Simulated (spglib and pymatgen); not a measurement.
The cell below is in an arbitrary setting: basis, origin, orientation and order of atoms are not standard.

```yaml
crystal:
  lattice:
    - [7.08744, 8.36103, 4.95193]
    - [3.85440, 3.21748, -3.45203]
    - [-4.65627, 1.70165, 7.14158]
  atoms:
    - { symbol: Fe, position: [0.29466, 0.87638, 0.98364] }
    - { symbol: Fe, position: [0.69904, 0.63128, 0.16010] }
    - { symbol: Fe, position: [0.19904, 0.14846, 0.66010] }
    - { symbol: Fe, position: [0.79466, 0.35920, 0.48364] }
    - { symbol: Sb, position: [0.87183, 0.72280, 0.55372] }
    - { symbol: Sb, position: [0.37183, 0.49860, 0.05372] }
    - { symbol: Sb, position: [0.12187, 0.78486, 0.59002] }
    - { symbol: Sb, position: [0.62187, 0.00906, 0.09002] }
    - { symbol: Se, position: [0.82491, 0.08976, 0.09757] }
    - { symbol: Se, position: [0.16879, 0.41790, 0.04617] }
    - { symbol: Se, position: [0.32491, 0.31318, 0.59757] }
    - { symbol: Se, position: [0.66879, 0.19448, 0.54617] }
```

Problem. Determine the space group and list the independent atoms.

Solution. Monoclinic, point group 2/m, Pearson symbol mP12; the primitive cell holds 12 atoms. Sites, in one of the equivalent choices of origin:

Space group P2₁/c (No. 14); a = 6.2011 Å, b = 6.0930 Å, c = 6.2094 Å, α = 90.00°, β = 113.35°, γ = 90.00°

| atom | site | symmetry | x | y | z |
|---|---|---|---|---|---|
| Fe | 4e | 1 | 0.7096 | 0.4914 | 0.2022 |
| Sb | 4e | 1 | 0.1432 | 0.3621 | 0.3750 |
| Se | 4e | 1 | 0.6462 | 0.1383 | 0.3281 |

The structure is the DFT-relaxed one (GGA, GGA+U or r2SCAN) of Materials Project entry mp-1103256. Worked out with spglib and pymatgen to 0.01 Å.
